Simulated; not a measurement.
We look at the energy of the reaction as written. Reaction: 9 cell B + 1/2 N2 (gas) → cell A. A negative value means that the right-hand side lies lower.

Cell A: a slab of TiN (rock salt, Fm-3m) cut along (100), 91 atoms, square cell of 9.01 Å (81.2 Å²), symmetry P4mm within 0.02 Å, 9.7 Å thick under 16 Å of vacuum, in-plane vectors held at the crystal's; planes from bottom to top: Ti9N9 × 5 | N, its two faces unlike (dipole correction applied); added, foreign or displaced atoms, above the top plane: N bound to 1 N at 1.31 Å; partly filled levels (a metallic host or states in the gap) with PBE; spin state with PBE: run without spin, k-point mesh 3×3×1.
```
CELL_PARAMETERS angstrom
      9.00931     0.00000     0.00000
      0.00000     9.00931     0.00000
      0.00000     0.00000    25.59588
ATOMIC_POSITIONS crystal
  Ti 0.99970 0.99970 0.31771
  Ti 0.99970 0.33363 0.31771
  N  0.16667 0.16667 0.31026
  Ti 0.99974 0.66667 0.31746
  N  0.16667 0.50003 0.31073
  N  0.16667 0.83331 0.31073
  Ti 0.33363 0.99970 0.31771
  Ti 0.33363 0.33363 0.31771
  N  0.50003 0.16667 0.31073
  Ti 0.33359 0.66667 0.31746
  N  0.50004 0.50004 0.31045
  N  0.50004 0.83330 0.31045
  Ti 0.66667 0.99974 0.31746
  Ti 0.66667 0.33359 0.31746
  N  0.83331 0.16667 0.31073
  Ti 0.66667 0.66667 0.31723
  N  0.83330 0.50004 0.31045
  N  0.83330 0.83330 0.31045
  N  0.00014 0.00014 0.39546
  Ti 0.16667 0.16667 0.39593
  N  0.00014 0.33319 0.39546
  Ti 0.16667 0.50069 0.39599
  N  0.00010 0.66667 0.39563
  Ti 0.16667 0.83264 0.39599
  N  0.33319 0.00014 0.39546
  Ti 0.50069 0.16667 0.39599
  N  0.33319 0.33319 0.39546
  Ti 0.49954 0.49954 0.39575
  N  0.33324 0.66667 0.39563
  Ti 0.49954 0.83379 0.39575
  N  0.66667 0.00010 0.39563
  Ti 0.83264 0.16667 0.39599
  N  0.66667 0.33324 0.39563
  Ti 0.83379 0.49954 0.39575
  N  0.66667 0.66667 0.39542
  Ti 0.83379 0.83379 0.39575
  Ti 0.99954 0.99954 0.47734
  Ti 0.99954 0.33380 0.47734
  N  0.16667 0.16667 0.47977
  Ti 0.00069 0.66667 0.47830
  N  0.16667 0.49991 0.47849
  N  0.16667 0.83342 0.47849
  Ti 0.33380 0.99954 0.47734
  Ti 0.33380 0.33380 0.47734
  N  0.49991 0.16667 0.47849
  Ti 0.33264 0.66667 0.47830
  N  0.49978 0.49978 0.47847
  N  0.49978 0.83356 0.47847
  Ti 0.66667 0.00069 0.47830
  Ti 0.66667 0.33264 0.47830
  N  0.83342 0.16667 0.47849
  Ti 0.66667 0.66667 0.47880
  N  0.83356 0.49978 0.47847
  N  0.83356 0.83356 0.47847
  N  0.99889 0.99889 0.56195
  Ti 0.16667 0.16667 0.56266
  N  0.99889 0.33444 0.56195
  Ti 0.16667 0.49912 0.56144
  N  0.00024 0.66667 0.56128
  Ti 0.16667 0.83421 0.56144
  N  0.33444 0.99889 0.56195
  Ti 0.49912 0.16667 0.56144
  N  0.33444 0.33444 0.56195
  Ti 0.50175 0.50175 0.56080
  N  0.33309 0.66667 0.56128
  Ti 0.50175 0.83158 0.56080
  N  0.66667 0.00024 0.56128
  Ti 0.83421 0.16667 0.56144
  N  0.66667 0.33309 0.56128
  Ti 0.83158 0.50175 0.56080
  N  0.66667 0.66667 0.56074
  Ti 0.83158 0.83158 0.56080
  Ti 0.99316 0.99316 0.64160
  Ti 0.99316 0.34017 0.64160
  N  0.16667 0.16667 0.63737
  Ti 0.00262 0.66667 0.63946
  N  0.16667 0.49916 0.64644
  N  0.16667 0.83417 0.64644
  Ti 0.34017 0.99316 0.64160
  Ti 0.34017 0.34017 0.64160
  N  0.49916 0.16667 0.64644
  Ti 0.33072 0.66667 0.63946
  N  0.49965 0.49965 0.64634
  N  0.49965 0.83369 0.64634
  Ti 0.66667 0.00262 0.63946
  Ti 0.66667 0.33072 0.63946
  N  0.83417 0.16667 0.64644
  Ti 0.66667 0.66667 0.63908
  N  0.83369 0.49965 0.64634
  N  0.83369 0.83369 0.64634
  N  0.16667 0.16667 0.68872
```

Cell B: a slab of TiN (rock salt, Fm-3m) cut along (100), 10 atoms, square cell of 3.00 Å (9.0 Å²), symmetry P4/mmm within 0.02 Å, 8.6 Å thick under 16 Å of vacuum, in-plane vectors held at the crystal's; planes from bottom to top: TiN × 5; all atoms within 0.5 Å of the crystal's sites, in a cell too small to show a reconstruction; partly filled levels (a metallic host or states in the gap) with PBE; spin state with PBE: no moments, k-point mesh 10×10×1.
```xyz
10
Lattice="3.0031 0.0000 0.0000 0.0000 3.0031 0.0000 0.0000 0.0000 24.4941" Properties=species:S:1:pos:R:3 pbc="T T T"
Ti     0.0000     0.0000     8.1149
N      1.5016     1.5016     7.9359
N      0.0000     0.0000    10.1229
Ti     1.5016     1.5016    10.1186
Ti     0.0000     0.0000    12.2470
N      1.5016     1.5016    12.2470
N      0.0000     0.0000    14.3711
Ti     1.5016     1.5016    14.3755
Ti     0.0000     0.0000    16.3792
N      1.5016     1.5016    16.5582
```

Reference: an isolated N2 molecule (singlet) in a box of 11 × 11 × 13 Å.

Plane-wave PAW calculations with the program, its default PAW set, cutoff 420 eV, 500 eV for r2SCAN. The structures are at rest with PBE, within the held lattices; other levels are single points on them. Neutral cells; Fermi-Dirac smearing of at most 0.05 eV in the solids, energies taken to zero width. The lattices are those relaxed with PBE, so at other levels the solids can be strained, which adds to the spread. Larger cells are relaxed from a start prepared with the learned potential CHGNet, on a coarser mesh till forces fall under 0.03 eV/Å, which some starts already meet. A dispersion term (D3(BJ), or D4 for r2SCAN) was computed beside these levels and is taken off wherever the name lacks it. Nuclei at rest; no vibrational terms. Cells are local rest points, mostly with their start's symmetry. Values are for these cell sizes. The cells' k-point meshes differ in density, so the last digit is unsettled. Cell A has symmetry P4mm within 0.02 Å and got no random move, so less symmetric positions, which may lie lower, weren't tried.

Problem. Give the value at the level PBE.

Solution. 1.70 eV, for 9 cell B + 1/2 N2 (gas) → cell A.

Problem. What do the other levels give, and how wide is the spread?

Solution. 
```
Level   value (eV)  less PBE
------  ----------  --------
r2SCAN        1.60     -0.10
```

The levels shown span only 0.10 eV, too little to tell them apart.
